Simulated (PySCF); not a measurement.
HNa.

```xyz
2

Na     0.0000     0.0000    -0.1561
H      0.0000     0.0000     1.7169
```
Charge 0, spin multiplicity 1.

Geometry: B3LYP-D3(BJ)/def2-TZVPD.

Calculation: HF/pcSseg-2 (PySCF). Non-relativistic, no solvent.

Q: Give the absolute GIAO shielding of each atom: isotropic value and principal components (ppm). (An estimate is asked for; the answer gives what the named calculation found.)

A: 
```
atom  σ(iso)    σ11    σ22    σ33  span
----  ------  -----  -----  -----  ----
Na1    564.5  532.7  532.7  628.2  95.4
H2      26.2   24.7   24.7   29.2   4.5
```
